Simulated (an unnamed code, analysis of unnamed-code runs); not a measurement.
# An added hole started on Cr in KCrF6 (R-3)

Aim: the energy barrier that a trapped hole meets when it moves from one Cr atom to another one nearby in KCrF6 (R-3). The model is a cell of 64 host atoms.

Method: plane-wave PAW DFT, PBEsol+U; relaxation of all atoms of a supercell at fixed charge in a uniform background; PAW set soft_1, in the unnamed code.

## Step 1: The starting structure

The cell holds 64 atoms: 8 K, 8 Cr and 48 F. Its edges and angles: a = 9.852 Å, b = 9.852 Å, c = 9.852 Å, α = 98.1°, β = 98.1°, γ = 98.1°. It derives from KCrF6 (space group R-3). Nearest the centre at fractional (0.500, 0.750, 0.750): F64 at 1.86 Å, F29 at 1.86 Å, F60 at 1.95 Å, F30 at 1.95 Å, F63 at 2.34 Å, F27 at 2.34 Å, Cr26 at 2.46 Å, Cr58 at 2.46 Å.

Hubbard terms: Cr d 4.0 eV. They were chosen, not fitted, to curb self-interaction in the shells named, the trial site's among them. The two sites are Cr58 and Cr26. The cell's shortest repeat is 9.9 Å. The host's moments were started ferromagnetic, high spin; both sites carry the same spin direction.

## Step 2: The cell without the carrier

The neutral cell is relaxed first, from small random displacements, so that bond lengths and moments with the carrier can be set beside those of a relaxed cell without it.

The input, neutral.relax/input.yaml:

```yaml
crystal:
  lattice:
    - [7.44289744, 4.29715884, 4.81606847]
    - [-7.44289744, 4.29715884, 4.81606847]
    - [0.0, -8.59431768, 4.81606847]
  atoms:
    - { symbol: K, position: [0.0, 0.0, 0.0] }
    - { symbol: Cr, position: [0.25, 0.25, 0.25], spin: 1.0 }
    - { symbol: F, position: [0.291238, 0.125915, 0.119946] }
    - { symbol: F, position: [0.125915, 0.119946, 0.291238] }
    - { symbol: F, position: [0.380054, 0.208762, 0.374085] }
    - { symbol: F, position: [0.374085, 0.380054, 0.208762] }
    - { symbol: F, position: [0.208762, 0.374085, 0.380054] }
    - { symbol: F, position: [0.119946, 0.291238, 0.125915] }
    - { symbol: K, position: [0.0, 0.0, 0.5] }
    - { symbol: Cr, position: [0.25, 0.25, 0.75], spin: 1.0 }
    - { symbol: F, position: [0.291238, 0.125915, 0.619946] }
    - { symbol: F, position: [0.125915, 0.119946, 0.791238] }
    - { symbol: F, position: [0.380054, 0.208762, 0.874085] }
    - { symbol: F, position: [0.374085, 0.380054, 0.708762] }
    - { symbol: F, position: [0.208762, 0.374085, 0.880054] }
    - { symbol: F, position: [0.119946, 0.291238, 0.625915] }
    - { symbol: K, position: [0.0, 0.5, 0.0] }
    - { symbol: Cr, position: [0.25, 0.75, 0.25], spin: 1.0 }
    - { symbol: F, position: [0.291238, 0.625915, 0.119946] }
    - { symbol: F, position: [0.125915, 0.619946, 0.291238] }
    - { symbol: F, position: [0.380054, 0.708762, 0.374085] }
    - { symbol: F, position: [0.374085, 0.880054, 0.208762] }
    - { symbol: F, position: [0.208762, 0.874085, 0.380054] }
    - { symbol: F, position: [0.119946, 0.791238, 0.125915] }
    - { symbol: K, position: [0.0, 0.5, 0.5] }
    - { symbol: Cr, position: [0.25, 0.75, 0.75], spin: 1.0 }
    - { symbol: F, position: [0.291238, 0.625915, 0.619946] }
    - { symbol: F, position: [0.125915, 0.619946, 0.791238] }
    - { symbol: F, position: [0.380054, 0.708762, 0.874085] }
    - { symbol: F, position: [0.374085, 0.880054, 0.708762] }
    - { symbol: F, position: [0.208762, 0.874085, 0.880054] }
    - { symbol: F, position: [0.119946, 0.791238, 0.625915] }
    - { symbol: K, position: [0.5, 0.0, 0.0] }
    - { symbol: Cr, position: [0.75, 0.25, 0.25], spin: 1.0 }
    - { symbol: F, position: [0.791238, 0.125915, 0.119946] }
    - { symbol: F, position: [0.625915, 0.119946, 0.291238] }
    - { symbol: F, position: [0.880054, 0.208762, 0.374085] }
    - { symbol: F, position: [0.874085, 0.380054, 0.208762] }
    - { symbol: F, position: [0.708762, 0.374085, 0.380054] }
    - { symbol: F, position: [0.619946, 0.291238, 0.125915] }
    - { symbol: K, position: [0.5, 0.0, 0.5] }
    - { symbol: Cr, position: [0.75, 0.25, 0.75], spin: 1.0 }
    - { symbol: F, position: [0.791238, 0.125915, 0.619946] }
    - { symbol: F, position: [0.625915, 0.119946, 0.791238] }
    - { symbol: F, position: [0.880054, 0.208762, 0.874085] }
    - { symbol: F, position: [0.874085, 0.380054, 0.708762] }
    - { symbol: F, position: [0.708762, 0.374085, 0.880054] }
    - { symbol: F, position: [0.619946, 0.291238, 0.625915] }
    - { symbol: K, position: [0.5, 0.5, 0.0] }
    - { symbol: Cr, position: [0.75, 0.75, 0.25], spin: 1.0 }
    - { symbol: F, position: [0.791238, 0.625915, 0.119946] }
    - { symbol: F, position: [0.625915, 0.619946, 0.291238] }
    - { symbol: F, position: [0.880054, 0.708762, 0.374085] }
    - { symbol: F, position: [0.874085, 0.880054, 0.208762] }
    - { symbol: F, position: [0.708762, 0.874085, 0.380054] }
    - { symbol: F, position: [0.619946, 0.791238, 0.125915] }
    - { symbol: K, position: [0.5, 0.5, 0.5] }
    - { symbol: Cr, position: [0.75, 0.75, 0.75], spin: 1.0 }
    - { symbol: F, position: [0.791238, 0.625915, 0.619946] }
    - { symbol: F, position: [0.625915, 0.619946, 0.791238] }
    - { symbol: F, position: [0.880054, 0.708762, 0.874085] }
    - { symbol: F, position: [0.874085, 0.880054, 0.708762] }
    - { symbol: F, position: [0.708762, 0.874085, 0.880054] }
    - { symbol: F, position: [0.619946, 0.791238, 0.625915] }
basis:
  ecutwfc: 420
  xc_grid: 2
hamiltonian:
  xc: pbesol
  hubbard:
    sites: [{ species: Cr, l: d, u_eff: 4.0 }]
    projectors: ortho-atomic
  pseudopotentials: { kind: paw, paw: { folder: soft_1 }, xc_functional: pbe }
kpoints:
  mp_grid: { grid: [1, 1, 1] }
magnetization:
  spin_polarized: true
  initial_magnetization: 8
  spin_locking: { lock_magnetization: hard }
scf:
  occupations: { method: fermi_dirac, width: 0.01 }
  max_iter: 120
  lower_state_search: "off"
output:
  forces: true
relax:
  f_tol: 0.02
  max_steps: 70
  random_displacement: { amplitude: 0.04, seed: 3531 }
checkpoint:
  write: "../neutral.relax.run"
  compress: false
  write_wavefunctions: true
  write_every: 100000
```

The run is started by

```sh
$ dft run input.yaml --threads 8 --pin off --max-ram 17899MiB --backend cpu --events-out ev --progress --plain --runs-dir out
```

Numbers of over 12 decimals in the logs are rounded to 6 here.

Output:

```text
[... repeated set-up lines and file paths are left out, and long positions are rounded to six places ...]
Engine: dft, aarch64-unknown-linux-gnu
Pseudopotentials: kind: paw
Pseudopotential: K, paw, valence charge 9, recommended cutoff 420 eV (normal), soft_1/K.paw
Pseudopotential: Cr, paw, valence charge 14, recommended cutoff 420 eV (normal), soft_1/Cr.paw
Pseudopotential: F, paw, valence charge 7, recommended cutoff 420 eV (normal), soft_1/F.paw
Functional definition: PBEsol
  exchange = pbesol_x
  correlation = pbesol_c
Crystal: 64 atoms, lattice volume = 924.203 Å³
Basis set: ecut = 420 eV, 18131 PW (Γ), exchange–correlation on 144×144×144 points (8 copies of the dense FFT grid, shifted against one another)
Bands: 328, of which v1, the nominal top of the filled ones, is band 260 counted from 1 (259 counted from 0)
Symmetry: 1 space group operations
k-points: 1
Non-local potential: K, projectors of the file, l = 0: 3, l = 1: 2, l = 2: 2
Non-local potential: Cr, projectors of the file, l = 0: 3, l = 1: 2, l = 2: 3, l = 3: 1
Non-local potential: F, projectors of the file, l = 0: 2, l = 1: 2, l = 2: 1
PAW form: soft (Blöchl's): semilocal exchange-correlation on the pseudo side does not see the compensation charge
PAW frozen core: K, regenerated for the run's functional, and the local potential with it (the file was generated under x = pbe(κ = 0.804, μ = 0.219515), c = pbe(β = 0.066725))
PAW frozen core: Cr, regenerated for the run's functional, and the local potential with it (the file was generated under x = pbe(κ = 0.804, μ = 0.219515), c = pbe(β = 0.066725))
[...]
[... 2 atoms left out ...]
  atom  33  K     -0.00028418     0.00217002     0.00007126
  [... 23 atoms left out ...]
  atom  57  K     -0.00012500     0.00160193    -0.00006061
  atom  58  Cr    -0.00088359     0.00051388    -0.00035063
  [... 1 atom left out ...]
  atom  60  F      0.00002081     0.00080829    -0.00018951
  [... 2 atoms left out ...]
  atom  63  F     -0.00069699    -0.00061028     0.00044490
  atom  64  F      0.00005349     0.00040833     0.00095058
  max |Σ_I F_I| component: 1.19e-5 eV/Å
--- Band table (eV) ---
  k-point 0 ↑: bands = ["-72.3495", "-72.3493", "-72.3488", "-72.3479", [... 320 left out ...] "12.6155", "12.6162", "12.8718", "12.8724"]
  k-point 0 ↓: bands = ["-71.1423", "-71.1422", "-71.1415", "-71.1404", [... 320 left out ...] "12.6226", "12.6232", "12.8779", "12.8785"]
Occupation matrices written to <dir>
--- Relaxed structure (6 steps of the walk, 6 accepted, 0 SCFs on fresh bases) ---
  F+E_penalty+E_count = -77335.86462686 eV   max|allowed force component| = 2.571e-3 eV/Å
  atoms:
    - { symbol: K, position: [-8.66619895313325e-5, -0.000865, 0.001975] }
    - { symbol: Cr, position: [0.250704, 0.250311, 0.250400] }
    [... 23 atoms left out ...]
    - { symbol: Cr, position: [0.250916, 0.750368, 0.750376] }
    - { symbol: F, position: [0.292060, 0.625503, 0.621080] }
    [... 1 atom left out ...]
    - { symbol: F, position: [0.378790, 0.707652, 0.875335] }
    - { symbol: F, position: [0.377326, 0.879458, 0.710631] }
    [... 2 atoms left out ...]
    - { symbol: K, position: [0.501291, 0.001111, -0.001297] }
    [... 23 atoms left out ...]
    - { symbol: K, position: [0.501309, 0.501535, 0.498424] }
    - { symbol: Cr, position: [0.750739, 0.750190, 0.750015] }
    [... 1 atom left out ...]
    - { symbol: F, position: [0.626601, 0.622529, 0.793937] }
    [... 2 atoms left out ...]
    - { symbol: F, position: [0.710468, 0.876915, 0.878283] }
    - { symbol: F, position: [0.620626, 0.789586, 0.624455] }
[key lines of the parts left out:]
SCF converged after 19 iterations
Magnetization: 8.0000 μB (264.0000 up, 256.0000 down)
Free energy (F): -77335.864627 eV
Fermi energy:    1.595250 (↑ 1.595250, ↓ 1.702874) eV
```

Run time: 91 s. Hardware: 8 threads of Arm Neoverse V2, shared host; peak memory 2 GiB; 12 min of CPU time.

The largest displacement from an ideal site is 0.036 Å. The cell has lost symmetry on the way: at this sampling the host distorts without any carrier, the carrier can change that, and the distances below mix its own distortion with the host's.

(Continued in part 2 of 2.)

[Logs are printed without paths, hosts, clocks, repeated set-up lines and the standing remarks that a program may print on its own settings, such as how far it seeks lower states.]

[Hosts, paths, dates, database ids (printed as entryN), source tags and the programs' standing remarks are cut or masked in the printed files.]
